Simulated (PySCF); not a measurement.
Gas-phase reaction: 2 H3SiPH2 = P2 + 4 H + Si2H6

Computed with PySCF and rigid-rotor harmonic-oscillator thermochemistry at 1 bar. † marks an energy on the PBE0/def2-TZVP geometry and frequencies; other levels use their own. MP2 and CCSD(T) freeze the core. Open shells (unrestricted): H (multiplicity 2); the rest are closed-shell singlets. MP2 isn't extrapolated to the basis-set limit; its ΔH°(298 K) is 913.9 kJ in def2-SVP and 969.4 kJ in def2-TZVPP. CCSD(T) isn't extrapolated to the basis-set limit; its ΔH°(298 K) is 964.7 kJ in def2-SVP and 1019.8 kJ in def2-TZVPP. The harmonic model lacks anharmonicity and excited electronic states, which grow with temperature; levels with a mode under 35 cm⁻¹ are left out. Internal rotation in H3SiPH2, Si2H6 is treated as a harmonic vibration of one conformer, which makes the entropy rough.

```tsv
level	ΔE electronic, kJ	ΔH°(298 K), kJ	ΔS°(298 K), J/K	ΔG°(1600 K), kJ
CCSD(T)/def2-SVP†	1032	965	391	293
M06-2X/def2-TZVP†	1094	1027	391	356
MP2/def2-SVP†	981	914	391	243
PBE/def2-SVP	1064	999	391	330
PBE0/def2-TZVP	1096	1029	391	358
LDA/def2-TZVP†	1201	1134	391	462
ωB97X-V/def2-TZVP†	1131	1064	391	392
```
ΔH° is lowest at MP2/def2-SVP† and highest at LDA/def2-TZVP†. No reference value is set beside these.
